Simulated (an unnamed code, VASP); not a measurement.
**TlBiO3 in two plane-wave programs**

Aim: how closely do two programs agree when they are given the same cell, functional and k mesh? The cell is generated by rule, not measured, and may not be a known phase. The cell is taken from a series of runs on this material, whose earlier steps may have relaxed, scaled, displaced or heated it; both programs get it as it stands.

Calculated with the unnamed code; plane waves, with VASP 6.6.1 beside it; PBEsol.

The structure was built from a prototype and need not be the compound's stable phase.

### Step 1. The starting structure

The structure is cubic, space group Pm-3m (No. 221). The conventional cell has a = 4.242 Å, b = 4.242 Å, c = 4.242 Å, α = 90.00°, β = 90.00°, γ = 90.00°. Nearest to Tl lie 12 O at 3.00 Å. Nearest to Bi lie 6 O at 2.12 Å. Nearest to O lie 2 Bi at 2.12 Å. Farther neighbours and most contacts between anions are not listed.

### Step 2. The unnamed code: zone-centre phonons, PBEsol

The unnamed code runs on its PAW soft_1 files.

Second derivatives magnify differences that forces hide, and they need a tight electronic threshold.

input.yaml

```yaml
crystal:
  lattice:
    - [4.2417336508, 0.0, 0.0]
    - [0.0, 4.2417336508, 0.0]
    - [0.0, 0.0, 4.2417336508]
  atoms:
    - { symbol: Tl, position: [0.0, 0.0, 0.0] }
    - { symbol: Bi, position: [0.5, 0.5, 0.5] }
    - { symbol: O, position: [0.5, 0.5, 0.0] }
    - { symbol: O, position: [0.5, 0.0, 0.5] }
    - { symbol: O, position: [0.0, 0.5, 0.5] }
kpoints:
  mp_grid: { grid: [8, 8, 8] }
hamiltonian:
  xc: pbesol
  pseudopotentials: { kind: paw, paw: { folder: soft_1 }, xc_functional: pbe }
scf:
  occupations: { method: methfessel_paxton, width: 0.2 }
output:
  eigenvalues: true
phonons:
  method: dfpt
```

The run is started by

```console
$ dft run input.yaml --threads 4 --pin off --max-ram 16384MiB --backend cpu --events-out ev --progress --plain --runs-dir out
```

Numbers of over 12 decimals in the logs are rounded to 6 here.

Output:

```text
zone centre: on kpoints.mp_grid the ground state, and the responses unless they are solved on pairs of k-points, stand on 125 of the mesh's 512 k-points, reduced under 8 symmetry operations, with k and −k counted as one. Each operation leaves every solved displacement unchanged or reverses it
Engine: dft, aarch64-unknown-linux-gnu
Pseudopotentials: kind: paw
Pseudopotential: Tl, paw, valence charge 13, recommended cutoff 420 eV (normal), soft_1/Tl.paw
Pseudopotential: Bi, paw, valence charge 15, recommended cutoff 420 eV (normal), soft_1/Bi.paw
Pseudopotential: O, paw, valence charge 6, recommended cutoff 420 eV (normal), soft_1/O.paw
Functional definition: PBEsol
  exchange = pbesol_x
  correlation = pbesol_c
Crystal: 5 atoms, lattice volume = 76.319 Å³
Basis set: ecut = 420 eV, 1503 PW (Γ), exchange–correlation on 60×60×60 points (8 copies of the dense FFT grid, shifted against one another)
Bands: 28, of which v1, the nominal top of the filled ones, is band 23 counted from 1 (22 counted from 0)
Symmetry: 48 space group operations
k-points: 125 of 512 (irreducible under 8 space group operations)
Non-local potential: Tl, projectors of the file, l = 0: 2, l = 1: 2, l = 2: 2, l = 3: 1
Non-local potential: Bi, projectors of the file, l = 0: 2, l = 1: 2, l = 2: 2, l = 3: 1
Non-local potential: O, projectors of the file, l = 0: 2, l = 1: 2, l = 2: 1
PAW form: soft (Blöchl's): semilocal exchange-correlation on the pseudo side does not see the compensation charge
PAW frozen core: Tl, regenerated for the run's functional, and the local potential with it (the file was generated under x = pbe(κ = 0.804, μ = 0.219515), c = pbe(β = 0.066725))
PAW frozen core: Bi, regenerated for the run's functional, and the local potential with it (the file was generated under x = pbe(κ = 0.804, μ = 0.219515), c = pbe(β = 0.066725))
PAW frozen core: O, regenerated for the run's functional, and the local potential with it (the file was generated under x = pbe(κ = 0.804, μ = 0.219515), c = pbe(β = 0.066725))
PAW one-centre angular grid: Tl, 590 points (default); XC on 64 Gauss nodes
PAW one-centre angular grid: Bi, 590 points (default); XC on 64 Gauss nodes
PAW one-centre angular grid: O, 110 points (default); XC on 64 Gauss nodes
Initial density: superposition of atomic densities (chi_scale 0.1, normalization cell, long waves kept (reshape's long-wave potential 0.04 eV rms))
Initial wavefunctions: pseudopotential atomic-orbital guess
Functional: x = pbesol(κ = 0.804, μ = 0.123457), c = pbesol(β = 0.046)
SCF iter   1: F=—  HF=-25221.871019 eV  |F-HF|=—  |Δ(HF+E_count)|=         —  Δρ=6.18e-2  dr2=3.42e0  ethr=3.10e-3  ⟨swp⟩=5.6  Hψ=14940  notcnv=0
preconditioner: auto → Kerker (q_TF=auto, 2.508 Å⁻¹)  [metal: Δε(μ)=0.008 eV  Ē_g=15.964 eV  σ=0.200 eV  W_gap=0.03  n_scr=18 (ndim 8)  ℏωp=28.8 eV  f_vac=0.000  D(μ)=2.07/eV (n_scr^D=18)]
SCF iter   2: F=—  HF=-25221.174765 eV  |F-HF|=—  |Δ(HF+E_count)|=   6.96e-1  S|Δr|=    0.00e0  Δρ=3.34e-2  dr2=1.39e0  ethr=3.10e-3  ⟨swp⟩=2.1  Hψ=6840  notcnv=0  defer=105
SCF iter   3: F=—  HF=-25220.727061 eV  |F-HF|=—  |Δ(HF+E_count)|=   4.48e-1  S|Δr|=    0.00e0  Δρ=8.35e-3  dr2=1.51e-1  ethr=3.03e-3  ⟨swp⟩=2.2  Hψ=5888  notcnv=0  defer=105
SCF iter   4: F=—  HF=-25220.670321 eV  |F-HF|=—  |Δ(HF+E_count)|=   5.67e-2  S|Δr|=    0.00e0  Δρ=2.48e-3  dr2=1.15e-2  ethr=3.27e-4  ⟨swp⟩=1.2  Hψ=4536  notcnv=0  defer=92
SCF iter   5: F=—  HF=-25220.667387 eV  |F-HF|=—  |Δ(HF+E_count)|=   2.93e-3  S|Δr|=    0.00e0  Δρ=8.17e-4  dr2=6.38e-4  ethr=2.51e-5  ⟨swp⟩=2.2  Hψ=4999  notcnv=0  defer=92
SCF iter   6: F=—  HF=-25220.667475 eV  |F-HF|=—  |Δ(HF+E_count)|=   8.80e-5  S|Δr|=    0.00e0  Δρ=2.07e-4  dr2=3.33e-5  ethr=1.39e-6  ⟨swp⟩=2.4  Hψ=5137  notcnv=0  defer=92
SCF iter   7: F=—  HF=-25220.667495 eV  |F-HF|=—  |Δ(HF+E_count)|=   1.99e-5  S|Δr|=    0.00e0  Δρ=5.14e-5  dr2=2.26e-6  ethr=7.24e-8  ⟨swp⟩=2.4  Hψ=5590  notcnv=0  defer=92
SCF iter   8: F=—  HF=-25220.667499 eV  |F-HF|=—  |Δ(HF+E_count)|=   3.87e-6  S|Δr|=    0.00e0  Δρ=1.48e-5  dr2=1.97e-7  ethr=4.91e-9  ⟨swp⟩=2.0  Hψ=5130  notcnv=0  defer=95
SCF iter   9: F=—  HF=-25220.667499 eV  |F-HF|=—  |Δ(HF+E_count)|=   1.32e-7  S|Δr|=    0.00e0  Δρ=2.83e-6  dr2=4.26e-9  ethr=4.29e-10  ⟨swp⟩=2.5  Hψ=6025  notcnv=0  defer=95
SCF iter  10: F=—  HF=-25220.667499 eV  |F-HF|=—  |Δ(HF+E_count)|=  3.53e-10  S|Δr|=    0.00e0  Δρ=6.27e-7  dr2=2.99e-10  ethr=9.26e-12  ⟨swp⟩=2.0  Hψ=6159  notcnv=0  defer=95
SCF iter  11: F=-25220.667499 eV  HF=-25220.667499 eV  |F-HF|=1.82e-11  |Δ(HF+E_count)|=  1.02e-10  S|Δr|=    0.00e0  Δρ=1.44e-7  dr2=8.46e-12  ethr=1.00e-12  ⟨swp⟩=9.6  Hψ=20572  notcnv=0
SCF 1 converged in 11 iterations: F = -25220.667499 eV  dr2 = 8.46e-12
  greatest PAW one-centre occupation: 0.993 electrons in one spin orbital (limit 2), on the Bi atom at site 1 (counted from 0), in its partial waves of l = 2
DFPT response loops at Γ: preconditioner auto → Kerker (q_TF=auto, 2.508 Å⁻¹) (partly filled bands, converged f_vac=0.001); β = 1.00, the filter's whole step (`scf.mixing.beta` (0.50) is not read by the response loops under this deck's `scf.mixing.preconditioner`; to damp them name `kerker` or `kerker_dos`, under which they read `scf.mixing.beta`, and type it under 1.00, their step now; both keys bind the ground state too); Broyden in place of MSR1
SCF converged after 11 iterations
Stability not checked: this state was not tested for a lower state beside it, because cold or Methfessel-Paxton smearing, or corrected tetrahedra, fill the levels in a way that the test cannot read (fill_not_monotonic; see scf.lower_state_search)
Free energy (F): -25220.667499 eV
Harris-Foulkes:  -25220.667499 eV  (|F-HF|=1.82e-11)
Internal energy: -25220.665262 eV  (E = F + TS)
E sigma→0 (E₀):  -25220.666939 eV
Entropy (-TS):   -0.002237 eV (-0.447 meV/atom)
Fermi energy:    8.908278 eV
--- Per-component energies (eV) ---
  E_band       = -64.580899
  E_kinetic    = 1020.264359
  E_local      = -2925.656047  (includes V_loc(G=0)·N_el)
  E_nonlocal   = 891.088570
  E_hartree    = 1069.806801
  E_xc         = -543.535742
  E_vxc        = -522.337633  (∫ρ·V_xc dr)
  E_paw        = -21020.151118  (= ΣΔE_a)
  E_vpaw       = -667.556266  (= ΣTr[D̂ρ^β])
  E_aug_tail   = 0.002501  (compensation charges beyond the density's cutoff)
  E_ewald      = -3712.718578
  E_core_change = 0.233991  (= ΣΔE_core)
  E_smearing   = -0.002237  (= −TS)
  E_closure    = 0.000000  (closes the sum)
  Σ components = -25220.667499   (vs F -25220.667499, Δ=0.00e0)
--- Band table (eV; the first three rows and the last of 125) ---
  k-point 0: bands = [... 19 lower, 7.2419, 7.2419, 7.5593, 7.5593, 7.5593, 16.7510, 16.7510, 16.7510, ... 1 higher]
  k-point 1: bands = [... 19 lower, 7.2432, 7.5463, 7.5573, 7.5573, 7.6536, 15.9492, 16.6313, 16.6313, ... 1 higher]
  k-point 2: bands = [... 19 lower, 7.2251, 7.5140, 7.5687, 7.5687, 8.5527, 14.5991, 16.3423, 16.3423, ... 1 higher]
  k-point 124: bands = [... 19 lower, 7.4850, 8.4467, 8.4467, 8.4467, 13.7794, 13.9993, 13.9993, 13.9993, ... 1 higher]
--- Phonons (Γ-DFPT): 4 representative perturbations + reference, on 125 of 512 k-points (Σ response iterations 12) ---
  k mesh reduced under 8 symmetry operations, with k and −k counted as one. Each operation leaves every solved displacement unchanged or reverses it
  ASR residual: 3.159e-5 → 0.000e0 eV/Å²; symmetrization residual: 1.119e-5 eV/Å²
  ASR residual per site (eV/Å²): 3.16e-5 2.61e-6 9.58e-6 9.58e-6 9.58e-6
  Γ frequencies (cm⁻¹): -32.76 -32.76 -32.76 0.00 0.00 0.00 116.84 116.84 116.84 156.32 156.32 156.32 534.25 534.25 534.25
  non-analytic LO–TO correction: not included (Born effective charges unavailable; polar crystals: no LO–TO splitting at Γ)
```

The job ended after 34 s (4 threads of Arm Neoverse V1, shared host; peak memory 1.1 GiB).

[end of part 1 of 3]

[Lines on the potential files, build, host, timing and source positions are cut from VASP's logs without a mark.]

[Logs are printed without paths, hosts, clocks, repeated set-up lines and the standing remarks that a program may print on its own settings, such as how far it seeks lower states.]

[Hosts, paths, dates, database ids (printed as entryN), source tags and the programs' standing remarks are cut or masked in the printed files.]

[VASP runs that did not converge can be left out without a line of their own.]
